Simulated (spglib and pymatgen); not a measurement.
Total pair distribution g(r) of the ideal crystal, all pairs weighted alike, broadened by a Gaussian of σ = 0.08 Å:

(r (Å), g(r)): (2.3, 0.00); (2.4, 0.02); (2.5, 0.45); (2.6, 2.63); (2.7, 5.01); (2.8, 4.61); (2.9, 3.65); (3.0, 1.91); (3.1, 0.34); (3.2, 0.03); (3.3, 0.12); (3.4, 0.43); (3.5, 0.52); (3.6, 0.25); (3.7, 0.36); (3.8, 0.33); (3.9, 0.17); (4.0, 0.35); (4.1, 0.42); (4.2, 0.87); (4.3, 1.06); (4.4, 0.95); (4.5, 1.23); (4.6, 1.46); (4.7, 1.12); (4.8, 0.71); (4.9, 1.62); (5.0, 2.59); (5.1, 2.08); (5.2, 1.02); (5.3, 0.65); (5.4, 1.62); (5.5, 1.72); (5.6, 0.78); (5.7, 0.42); (5.8, 0.53); (5.9, 0.61); (6.0, 0.34)

### Question
Pick the candidate that matches the pair distribution.
A) ZnAg3, I4/mmm (No. 139), a = b = 4.0268 Å, c = 8.1441 Å, α = β = γ = 90.00°
B) ZnS, P3m1 (No. 156), a = b = 3.8083 Å, c = 43.6251 Å, α = β = 90.00°, γ = 120.00°
C) Zn8Ag5, I-43m (No. 217), a = b = c = 9.2942 Å, α = β = γ = 90.00°
D) ZnS, P6₃mc (No. 186), a = b = 3.8073 Å, c = 31.1424 Å, α = β = 90.00°, γ = 120.00°

### Answer
C, Zn8Ag5, I-43m (No. 217), a = b = c = 9.2942 Å, α = β = γ = 90.00°

Other candidates: ZnAg3, DFT-relaxed, Materials Project mp-1187946; ZnS, DFT-relaxed, Materials Project mp-561258; ZnS, DFT-relaxed, Materials Project mp-556392.

Structure: Materials Project mp-30361, relaxed with DFT. By spglib and pymatgen, symprec 0.01 Å.
